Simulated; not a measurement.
## Transmission past a defect: zigzag graphene nanoribbon (N = 2, H edges), Pt in place of one edge or surface C

Aim: how much does this defect scatter, and at which energies?

Main program and level: unnamed code; DFT PBE, plane waves, PAW; relaxation of a wire's period, in the first sound run; inputs show where later runs differ.

## 1. Starting point

The cell holds 6 atoms: 2 H and 4 C. Cell: a = 11.980 Å, b = 7.000 Å, c = 2.460 Å, α = 90.0°, β = 90.0°, γ = 90.0°. Vacuum lies along a and b. The structure's axis is c.

## 2. The relaxed wire

Band widths follow the bond lengths, so the wire is relaxed first. The atoms and the third cell vector are free; the box across stays fixed as vacuum. Moments are seeded so that a magnetic state can form if it lies lower. A Fermi-Dirac smearing is set since the result may be a metal. The pressure printed is a third of the stress's trace over the whole box, vacuum included; only the stress along the axis is relaxed.

Input file input.yaml:

```yaml
crystal:
  lattice:
    - [11.98, 0.0, 0.0]
    - [0.0, 7.0, 0.0]
    - [0.0, 0.0, 2.4595121467]
  atoms:
    - { symbol: H, position: [0.292153589, 0.5, 0.0] }
    - { symbol: C, position: [0.381469115, 0.5, 0.0], spin: 0.5 }
    - { symbol: C, position: [0.618530885, 0.5, 0.0], spin: -0.5 }
    - { symbol: H, position: [0.707846411, 0.5, 0.0] }
    - { symbol: C, position: [0.440734558, 0.5, 0.5] }
    - { symbol: C, position: [0.559265442, 0.5, 0.5] }
magnetization:
  spin_polarized: true
kpoints:
  mp_grid: { grid: [1, 1, 33] }
scf:
  occupations: { method: fermi_dirac, width: 0.05 }
hamiltonian:
  xc: pbe
relax:
  cell: { fix: [a, b, alpha, beta, gamma] }
  max_steps: 60
```

The run is started by

```console
dft run input.yaml --threads 4 --pin off --max-ram 16384MiB --backend cpu --events-out ev --progress --plain --runs-dir out
```

Numbers of over 12 decimals in the logs are rounded to 6 here.

The log of the run:

```text
Engine: dft, aarch64-unknown-linux-gnu
Pseudopotentials: kind: paw
Pseudopotential: H, paw, valence charge 1, recommended cutoff 420 eV (normal), H.paw
Pseudopotential: C, paw, valence charge 4, recommended cutoff 420 eV (normal), C.paw
Functional definition: PBE
  parameter kappa = 0.804
  parameter beta = 0.066725
  exchange = pbe_x(kappa = kappa, mu = beta*pi^2/3)
  correlation = pbe_c(beta = beta)
Crystal: 6 atoms, lattice volume = 206.255 Å³
Basis set: ecut = 420 eV, 4019 PW (Γ), exchange–correlation on 162×96×36 points (8 copies of the dense FFT grid, shifted against one another)
Bands: 16, of which v1, the nominal top of the filled ones, is band 9 counted from 1 (8 counted from 0)
Symmetry: 4 space group operations
Space group: Pmm2 (ITA 25), of the structure as read, at distance tolerance 5.9e-5 Å
Magnetic group: BNS 47.251 (UNI 349), of the structure as read, at distance tolerance 5.9e-5 Å
k-points: 17 of 33
Non-local potential: H, projectors of the file, l = 0: 2, l = 1: 1
Non-local potential: C, projectors of the file, l = 0: 2, l = 1: 2, l = 2: 1
PAW form: soft (Blöchl's): semilocal exchange-correlation on the pseudo side does not see the compensation charge
PAW one-centre angular grid: H, 110 points (default); XC on 64 Gauss nodes
PAW one-centre angular grid: C, 110 points (default); XC on 64 Gauss nodes
Initial density: superposition of atomic densities (neutral atoms: chi_scale 0, normalization atom)
Starting moments: Σ|m| = 1 μB on 2 of 6 sites
Starting magnetic order: antiferromagnet; an inversion exchanges its spin sublattices: spin-degenerate at every k-point
Initial wavefunctions: pseudopotential atomic-orbital guess
Functional: x = pbe(κ = 0.804, μ = 0.219515), c = pbe(β = 0.066725)
SCF iter   1: F=—  HF=-1038.607883 eV  |F-HF|=—  |Δ(HF+E_count)|=         —  Δρ=3.28e-2 (↑3.28e-2 ↓3.28e-2)  dr2=9.02e0  dr2_m=7.19e-2  M=-0.000 μB ∫|m|=0.500 μB  β_m=0.30  ethr=3.10e-3  ⟨swp⟩=6.8  Hψ=3524  notcnv=0  defer=15
preconditioner: auto → Resta (q_TF=auto, 1.817 Å⁻¹)  ε∞=1.4  [insulator: Δε(μ)=0.547 eV  Ē_g=15.801 eV  σ=0.050 eV  W_gap=0.99  n_scr=22 (ndim 8)  ℏωp=10.6 eV  f_vac=0.624  D(μ)=0.02/eV (n_scr^D=0)  ε∞_Penn≈1.4  vacuum switching on, ρ_ref=1.8e-2 e/Å³]
spin=Collinear: Resta preconditioning applied to the charge; magnetization (m = ρ↑ − ρ↓) channel mixes plain (no charge-response kernel on spin).
SCF iter   2: F=—  HF=-1036.234003 eV  |F-HF|=—  |Δ(HF+E_count)|=    2.37e0  Δρ=2.04e-2 (↑2.04e-2 ↓2.04e-2)  dr2=3.02e0  dr2_m=3.89e-2  M=-0.000 μB ∫|m|=0.485 μB  β_m=0.30  ethr=3.10e-3  ⟨swp⟩=3.0  Hψ=1364  notcnv=0  defer=72
SCF iter   3: F=—  HF=-1035.164784 eV  |F-HF|=—  |Δ(HF+E_count)|=    1.07e0  Δρ=6.56e-3 (↑6.56e-3 ↓6.56e-3)  dr2=1.40e-1  dr2_m=2.20e-2  M=-0.000 μB ∫|m|=0.466 μB  β_m=0.30  ethr=3.10e-3  ⟨swp⟩=3.6  Hψ=1216  notcnv=0  defer=76
SCF iter   4: F=—  HF=-1035.136082 eV  |F-HF|=—  |Δ(HF+E_count)|=   2.87e-2  Δρ=2.89e-3 (↑2.89e-3 ↓2.89e-3)  dr2=1.17e-2  dr2_m=1.16e-2  M=-0.000 μB ∫|m|=0.460 μB  β_m=0.30  ethr=7.75e-4  ⟨swp⟩=2.2  Hψ=1098  notcnv=0  defer=86
SCF iter   5: F=—  HF=-1035.139729 eV  |F-HF|=—  |Δ(HF+E_count)|=   3.65e-3  Δρ=1.91e-3 (↑1.91e-3 ↓1.91e-3)  dr2=1.56e-3  dr2_m=6.25e-3  M=-0.000 μB ∫|m|=0.457 μB  β_m=0.30  ethr=6.48e-5  ⟨swp⟩=2.3  Hψ=854  notcnv=0  defer=86
SCF iter   6: F=—  HF=-1035.142481 eV  |F-HF|=—  |Δ(HF+E_count)|=   2.75e-3  Δρ=1.36e-3 (↑1.36e-3 ↓1.36e-3)  dr2=2.89e-4  dr2_m=3.38e-3  M=0.000 μB ∫|m|=0.455 μB  β_m=0.30  ethr=8.64e-6  ⟨swp⟩=2.5  Hψ=781  notcnv=0  defer=86
SCF iter   7: F=—  HF=-1035.144004 eV  |F-HF|=—  |Δ(HF+E_count)|=   1.52e-3  Δρ=9.91e-4 (↑9.89e-4 ↓9.91e-4)  dr2=2.07e-5  dr2_m=1.85e-3  M=0.000 μB ∫|m|=0.454 μB  β_m=0.30  ethr=1.61e-6  ⟨swp⟩=2.0  Hψ=764  notcnv=0  defer=86
Mixer restart at iter 7: flushing history
spin-set hold released at iteration 7 (site moments contracting): the magnetisation degrees of freedom join the quasi-Newton model from the next iteration; the mixer history was flushed
SCF iter   8: F=—  HF=-1035.144851 eV  |F-HF|=—  |Δ(HF+E_count)|=   8.47e-4  Δρ=7.32e-4 (↑7.32e-4 ↓7.32e-4)  dr2=7.00e-6  dr2_m=1.01e-3  M=0.000 μB ∫|m|=0.453 μB  β_m=0.65  ethr=1.15e-7  ⟨swp⟩=3.3  Hψ=1022  notcnv=0  defer=86
SCF iter   9: F=—  HF=-1035.145852 eV  |F-HF|=—  |Δ(HF+E_count)|=   1.00e-3  Δρ=6.47e-5 (↑6.47e-5 ↓6.20e-5)  dr2=2.08e-5  dr2_m=4.57e-6  M=0.000 μB ∫|m|=0.451 μB  β_m=0.59  ethr=3.89e-8  ⟨swp⟩=3.6  Hψ=1161  notcnv=0  defer=86
SCF iter  10: F=—  HF=-1035.145851 eV  |F-HF|=—  |Δ(HF+E_count)|=   1.32e-6  Δρ=4.48e-5 (↑3.55e-5 ↓4.48e-5)  dr2=7.39e-6  dr2_m=2.38e-6  M=-0.000 μB ∫|m|=0.452 μB  β_m=0.61  ethr=3.89e-8  ⟨swp⟩=2.3  Hψ=810  notcnv=0  defer=86
SCF iter  11: F=—  HF=-1035.145854 eV  |F-HF|=—  |Δ(HF+E_count)|=   3.10e-6  Δρ=3.30e-5 (↑3.30e-5 ↓2.14e-5)  dr2=5.76e-6  dr2_m=8.35e-7  M=0.000 μB ∫|m|=0.452 μB  β_m=0.52  ethr=3.89e-8  ⟨swp⟩=2.3  Hψ=706  notcnv=0  defer=86
SCF iter  12: F=—  HF=-1035.145854 eV  |F-HF|=—  |Δ(HF+E_count)|=   1.44e-7  Δρ=1.74e-5 (↑1.74e-5 ↓1.28e-5)  dr2=3.35e-7  dr2_m=4.01e-7  M=0.000 μB ∫|m|=0.453 μB  β_m=0.76  ethr=3.20e-8  ⟨swp⟩=2.4  Hψ=693  notcnv=0  defer=86
SCF iter  13: F=—  HF=-1035.145855 eV  |F-HF|=—  |Δ(HF+E_count)|=   8.41e-7  Δρ=9.44e-6 (↑9.44e-6 ↓7.18e-6)  dr2=5.16e-8  dr2_m=1.26e-7  M=0.000 μB ∫|m|=0.454 μB  β_m=0.88  ethr=5.56e-10  ⟨swp⟩=5.0  Hψ=1784  notcnv=0
SCF iter  14: F=—  HF=-1035.145855 eV  |F-HF|=—  |Δ(HF+E_count)|=   3.36e-7  Δρ=4.44e-6 (↑4.24e-6 ↓4.44e-6)  dr2=3.76e-8  dr2_m=2.97e-8  M=0.000 μB ∫|m|=0.454 μB  β_m=0.89  ethr=2.86e-10  ⟨swp⟩=4.7  Hψ=1699  notcnv=0
SCF iter  15: F=—  HF=-1035.145855 eV  |F-HF|=—  |Δ(HF+E_count)|=   7.42e-8  Δρ=1.18e-6 (↑1.18e-6 ↓7.05e-7)  dr2=5.89e-9  dr2_m=5.22e-10  M=0.000 μB ∫|m|=0.455 μB  β_m=0.73  ethr=2.09e-10  ⟨swp⟩=4.3  Hψ=1615  notcnv=0
SCF iter  16: F=-1035.145855 eV  HF=-1035.145855 eV  |F-HF|=1.37e-10  |Δ(HF+E_count)|=  6.06e-10  Δρ=2.64e-7 (↑2.64e-7 ↓2.63e-7)  dr2=2.81e-10  dr2_m=8.41e-11  M=-0.000 μB ∫|m|=0.455 μB  ethr=3.27e-11  ⟨swp⟩=3.4  Hψ=1304  notcnv=0
SCF 1 converged in 16 iterations: F = -1035.145855 eV  dr2 = 2.81e-10
  greatest PAW one-centre occupation: 0.677 electrons in one spin orbital (limit 2), on the C atom at site 2 (counted from 0), in its partial waves of l = 0
relax step   1: F+E_penalty+E_count = -1035.14585539 eV  Δ(F+E_penalty+E_count) = +0.000e0 eV  max|allowed force component| = 2.164e0 eV/Å  Δτ_max = 0.0000 Å  P = +0.219 GPa  Ω = 206.255 Å³  fix = [a, b, alpha, beta, gamma]  reactions: a +1.223, b +0.081 GPa  (16 SCF iters, dr2 threshold 1.00e-7 eV, accepted)
[...]
SCF iter  10: F=-1035.218239 eV  HF=-1035.218239 eV  |F-HF|=5.21e-11  |Δ(HF+E_count)|=   1.68e-9  Δρ=1.58e-7 (↑1.58e-7 ↓1.00e-7)  dr2=8.30e-11  dr2_m=2.55e-11  M=0.000 μB ∫|m|=0.407 μB  ethr=2.99e-11  ⟨swp⟩=1.0  Hψ=1533  notcnv=0
SCF 3 converged in 10 iterations: F = -1035.218239 eV  dr2 = 8.30e-11
  greatest PAW one-centre occupation: 0.678 electrons in one spin orbital (limit 2), on the C atom at site 2 (counted from 0), in its partial waves of l = 0
relax step   3: F+E_penalty+E_count = -1035.21823885 eV  Δ(F+E_penalty+E_count) = -1.619e-2 eV  max|allowed force component| = 5.854e-2 eV/Å  Δτ_max = 0.0114 Å  P = +0.110 GPa  Ω = 206.330 Å³  energy of the carried Pulay correction = -5.519e-5 eV  fix = [a, b, alpha, beta, gamma]  reactions: a +0.076, b +0.078 GPa  (10 SCF iters, dr2 threshold 6.00e-7 eV, accepted)
[...]
relax step   4: F+E_penalty+E_count = -1035.21823393 eV  Δ(F+E_penalty+E_count) = +4.927e-6 eV  max|allowed force component| = 5.586e-3 eV/Å  Δτ_max = 0.0009 Å  P = +0.005 GPa  Ω = 206.595 Å³  energy of the carried Pulay correction = -2.483e-4 eV  fix = [a, b, alpha, beta, gamma]  reactions: a -0.006, b +0.077 GPa  (9 SCF iters, dr2 threshold 2.14e-7 eV, accepted)
[...]
relax step   5: F+E_penalty+E_count = -1035.21829170 eV  Δ(F+E_penalty+E_count) = -5.777e-5 eV  max|allowed force component| = 1.719e-3 eV/Å  Δτ_max = 0.0002 Å  P = +0.025 GPa  Ω = 206.533 Å³  energy of the carried Pulay correction = -2.029e-4 eV  fix = [a, b, alpha, beta, gamma]  reactions: a -0.001, b +0.077 GPa  (8 SCF iters, dr2 threshold 8.29e-9 eV, accepted)
Initial wavefunctions: pseudopotential atomic-orbital guess (no wavefunctions were taken with the density)
iter 1 solved again at ethr=2.01e-7 eV; its pass at ethr=3.10e-3 eV (dr2=3.62e-5 eV) is discarded
SCF iter   1: F=—  HF=-1035.218323 eV  |F-HF|=—  |Δ(HF+E_count)|=         —  Δρ=8.42e-6 (↑8.42e-6 ↓8.42e-6)  dr2=2.09e-8  dr2_m=3.61e-11  M=0.000 μB ∫|m|=0.408 μB  β_m=0.30  ethr=2.01e-7  ⟨swp⟩=3.2  Hψ=5005  notcnv=0
eigensolver tolerance schedule: the retry pair's looser diagonalisation over-reported the residual by 1726.44 of it (diagonalisation noise at 0.13 of the residual, at the tolerance the schedule requests for it); recorded, not acted on — ethr = c·dr2/N_el stays at c = 1.0e-1
preconditioner: auto → Resta (q_TF=auto, 1.817 Å⁻¹)  ε∞=1.6  [insulator: Δε(μ)=0.434 eV  Ē_g=13.873 eV  σ=0.050 eV  W_gap=0.97  n_scr=22 (ndim 8)  ℏωp=11.0 eV  f_vac=0.685  D(μ)=0.07/eV (n_scr^D=0)  ε∞_Penn≈1.6  vacuum switching on, ρ_ref=1.4e-2 e/Å³]
spin=Collinear: Resta preconditioning applied to the charge; magnetization (m = ρ↑ − ρ↓) channel mixes plain (no charge-response kernel on spin).
SCF iter   2: F=—  HF=-1035.218425 eV  |F-HF|=—  |Δ(HF+E_count)|=   1.02e-4  Δρ=5.89e-6 (↑5.89e-6 ↓5.89e-6)  dr2=8.59e-9  dr2_m=2.64e-11  M=0.000 μB ∫|m|=0.408 μB  β_m=0.55  ethr=1.16e-10  ⟨swp⟩=3.0  Hψ=1009  notcnv=0
SCF iter   3: F=—  HF=-1035.218486 eV  |F-HF|=—  |Δ(HF+E_count)|=   6.07e-5  Δρ=1.10e-6 (↑1.10e-6 ↓1.10e-6)  dr2=5.55e-10  dr2_m=8.95e-12  M=-0.000 μB ∫|m|=0.408 μB  β_m=0.63  ethr=4.77e-11  ⟨swp⟩=2.6  Hψ=922  notcnv=0
SCF iter   4: F=—  HF=-1035.218492 eV  |F-HF|=—  |Δ(HF+E_count)|=   6.54e-6  Δρ=2.33e-7 (↑1.71e-7 ↓2.33e-7)  dr2=5.35e-10  dr2_m=4.28e-12  M=0.000 μB ∫|m|=0.408 μB  β_m=0.56  ethr=3.09e-12  ⟨swp⟩=3.1  Hψ=990  notcnv=0
SCF iter   5: F=—  HF=-1035.218492 eV  |F-HF|=—  |Δ(HF+E_count)|=   6.35e-8  Δρ=1.34e-7 (↑1.34e-7 ↓7.57e-8)  dr2=1.49e-10  dr2_m=3.40e-12  M=-0.000 μB ∫|m|=0.408 μB  β_m=0.54  ethr=2.97e-12  ⟨swp⟩=2.1  Hψ=753  notcnv=0
iter 6 met the thresholds in force, and the SCF goes on: an eigenvalue changes by 0.13 meV, over its tolerance of 0.05 meV (output.eigenvalues, Limitations)
SCF iter   6: F=-1035.218493 eV  HF=-1035.218493 eV  |F-HF|=9.60e-10  |Δ(HF+E_count)|=   1.22e-8  Δρ=5.76e-8 (↑5.76e-8 ↓3.62e-8)  dr2=1.57e-11  dr2_m=2.12e-12  M=0.000 μB ∫|m|=0.408 μB  β_m=0.54  ethr=1.00e-12  ⟨swp⟩=4.5  Hψ=1532  notcnv=0
SCF iter   7: F=-1035.218493 eV  HF=-1035.218493 eV  |F-HF|=3.93e-11  |Δ(HF+E_count)|=  9.65e-10  Δρ=2.98e-8 (↑2.98e-8 ↓2.27e-8)  dr2=4.94e-13  dr2_m=1.26e-12  M=0.000 μB ∫|m|=0.408 μB  ethr=1.00e-12  ⟨swp⟩=2.5  Hψ=1766  notcnv=0
SCF 6 converged in 7 iterations: F = -1035.218493 eV  dr2 = 4.94e-13
relax step   6: F+E_penalty+E_count = -1035.21849251 eV  Δ(F+E_penalty+E_count) = -2.008e-4 eV  max|allowed force component| = 1.600e-3 eV/Å  Δτ_max = 0.0000 Å  P = +0.023 GPa  Ω = 206.533 Å³  fix = [a, b, alpha, beta, gamma]  reactions: a -0.004, b +0.084 GPa  stress off target by 1.04e-2 GPa on what of the cell is left free  SCF on the basis re-selected at this cell (its energy is not comparable with the rows above)  (7 SCF iters)
basis re-selected at this cell: Δ(F+E_penalty+E_count) = -2.008e-4 eV, ΔP = -0.002 GPa vs the last step (what re-selecting the basis moved, of the pressure what is left beyond the Pulay correction that the steps carried, after the strain that the cell walked since its last selection, with what the two solves' SCF thresholds leave and, on support functions, any second-order correction that the steps lacked; it is no m [...]
SCF converged after 7 iterations
an eigenvalue changed by more than its tolerance at an iteration that met the thresholds in force, so the SCF went on 1 time: the last check found none over its tolerance
Magnetization: 0.0000 μB (9.0000 up, 9.0000 down)
Absolute magnetization: 0.4079 μB (∫|ρ↑−ρ↓|, with the PAW one-centre terms)
Spin contamination: 0.1013 ħ² per cell (⟨S²⟩ above its minimum at these occupations)
Per-site moments (μB) at R_I (Å): [(-0.00133292, 0.450735), (0.035230, 0.450735), (-0.035230, 0.450735), (0.00133292, 0.450735), (-0.022870, 0.579554), (0.022870, 0.579554)]
Free energy (F): -1035.218493 eV
Harris-Foulkes:  -1035.218493 eV  (|F-HF|=3.93e-11)
Internal energy: -1035.217571 eV  (E = F + TS)
E sigma→0 (E₀):  -1035.218032 eV
Entropy (-TS):   -0.000921 eV (-0.154 meV/atom)
Fermi energy:    -1.875937 eV
--- Per-component energies (eV) ---
  E_band       = -187.849385
  E_kinetic    = 389.039685
  E_local      = -2924.760680  (includes V_loc(G=0)·N_el)
  E_nonlocal   = 112.822101
  E_hartree    = 1261.574116
  E_xc         = -209.093987
  E_vxc        = -259.578189  (∫ρ·V_xc dr)
  E_paw        = -398.434147  (= ΣΔE_a)
  E_vpaw       = -28.517842  (= ΣTr[D̂ρ^β])
  E_aug_tail   = -0.002714  (compensation charges beyond the density's cutoff)
  E_ewald      = 733.638056
  E_smearing   = -0.000921  (= −TS)
  E_closure    = -0.000000  (closes the sum)
  Σ components = -1035.218493   (vs F -1035.218493, Δ=0.00e0)
--- Forces (eV/Å), atoms counted from 1 ---
  atom   1  H     -0.00008618     0.00000000     0.00000000
  atom   2  C      0.00160034    -0.00000000     0.00000000
  atom   3  C     -0.00159167     0.00000000     0.00000000
  atom   4  H      0.00008523    -0.00000000     0.00000000
  atom   5  C     -0.00053164     0.00000000     0.00000000
  atom   6  C      0.00052422    -0.00000000     0.00000000
  max |Σ_I F_I| component: 3.05e-7 eV/Å
--- Stress (GPa, compression-positive) ---
       -0.004280      -0.000000      -0.000000
       -0.000000       0.084138      -0.000000
       -0.000000      -0.000000      -0.010377
  P = ⅓ Tr σ = 0.0232 GPa (0.232 kbar)
--- Relaxed structure (5 steps of the walk, 5 accepted, 1 SCFs on fresh bases) ---
  F+E_penalty+E_count = -1035.21849251 eV   max|allowed force component| = 1.600e-3 eV/Å   (the final SCF, on the basis selected at the relaxed cell)
  cell:  # Å, volume = 206.5326 Å³
    - [11.98, 0.0, 0.0]
    - [0.0, 7.0, 0.0]
    - [0.0, 0.0, 2.462827]
  atoms:
    - { symbol: H, position: [0.291327, 0.500000, 0.0] }
    - { symbol: C, position: [0.382537, 0.500000, 0.0] }
    - { symbol: C, position: [0.617463, 0.500000, 0.0] }
    - { symbol: H, position: [0.708673, 0.500000, 0.0] }
    - { symbol: C, position: [0.439002, 0.500000, 0.5] }
    - { symbol: C, position: [0.560998, 0.500000, 0.5] }
```

Elapsed: 30 s, on 4 threads of Arm Neoverse V1, shared host; peak memory 0.49 GiB.

Step by step:

```
step  energy less that of the first step (eV)  largest force component (eV/Å)  pressure (GPa)  volume (Å³)
   1                                   0.0000                          2.1641            0.22       206.25
   2                                  -0.0562                          1.0855            0.05       206.59
   3                                  -0.0724                          0.0585            0.11       206.33
   4                                  -0.0724                          0.0056            0.00       206.59
   5                                  -0.0724                          0.0017            0.02       206.53
  6*                                  -0.0726                          0.0016            0.02       206.53
```

Relaxation steps marked * repeat the geometry before them on a plane-wave basis chosen anew for their cell, so energy and pressure can jump there.

The run keeps the 4 symmetry operations that it works with, so distortions that break them were not tested.

```
cell as run  before  after  change
      c (Å)   2.460  2.463  +0.1 %
```

The atoms that moved most (Å, along periodic axes as changes of fractional coordinates times the final cell, across vacuum about the mean position):

```
atom      dx     dy     dz  length
  C6   0.021  0.000  0.000   0.021
  C5  -0.021  0.000  0.000   0.021
  C3  -0.013  0.000  0.000   0.013
  C2   0.013  0.000  0.000   0.013
  H1  -0.010  0.000  0.000   0.010
  H4   0.010  0.000  0.000   0.010
```

The relaxed structure:

```xyz
6
Lattice="11.9800 0.0000 0.0000 0.0000 7.0000 0.0000 0.0000 0.0000 2.4628" Properties=species:S:1:pos:R:3
H     3.4901    3.5000    0.0000
C     4.5828    3.5000    0.0000
C     7.3972    3.5000    0.0000
H     8.4899    3.5000    0.0000
C     5.2592    3.5000    1.2314
C     6.7208    3.5000    1.2314
```

Numbers from this step:

```yaml
energy_at_zero_smearing: -1035.2180 eV
absolute_moment: 0.4079 μB
cell_length_along_the_wire: 2.463 Å
```

The cell's length comes to 2.463 Å with an absolute moment of 0.41 μB a cell.

(Continued in part 2 of 4.)

[Logs are printed without paths, hosts, clocks, repeated set-up lines and the standing remarks that a program may print on its own settings, such as how far it seeks lower states.]

[Hosts, paths, dates, database ids (printed as entryN), source tags and the programs' standing remarks are cut or masked in the printed files.]
